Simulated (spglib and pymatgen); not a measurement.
Simulated powder pattern, Cu Kα1, λ = 1.54056 Å (kinematic, ideal powder, no thermal factors, no anomalous dispersion; the 14 strongest lines at most, above 1 %, up to 2θ = 90°):

```
2θ (°)  I/Imax (%)
------  ----------
14.11           21
25.73           76
26.52          100
28.43           24
30.40           67
30.98           55
32.74           35
33.24           34
34.07           18
42.94           18
47.15           22
48.11           18
50.56           26
51.59           52
```

### Question
To which candidate does the pattern belong?
A. PbO2, Pnma (No. 62), a = 8.2847 Å, b = 3.5497 Å, c = 5.7450 Å, α = β = γ = 90.00°
B. PbS, R3m, hexagonal axes (No. 160), a = b = 4.2253 Å, c = 10.3558 Å, α = β = 90.00°, γ = 120.00°
C. Pb3O4, Pbam (No. 55), a = 8.5890 Å, b = 9.1855 Å, c = 6.6501 Å, α = β = γ = 90.00°
D. TePb, Pnma (No. 62), a = 13.9341 Å, b = 4.6567 Å, c = 4.5875 Å, α = β = γ = 90.00°

### Answer
C, Pb3O4, Pbam (No. 55), a = 8.5890 Å, b = 9.1855 Å, c = 6.6501 Å, α = β = γ = 90.00°

Other candidates: TePb, DFT-relaxed, Materials Project mp-1079574; PbO2, DFT-relaxed, Materials Project mp-1101843; PbS, DFT-relaxed, Materials Project mp-1057015.

Structure: Materials Project mp-21452, relaxed with DFT. By spglib and pymatgen, symprec 0.01 Å.
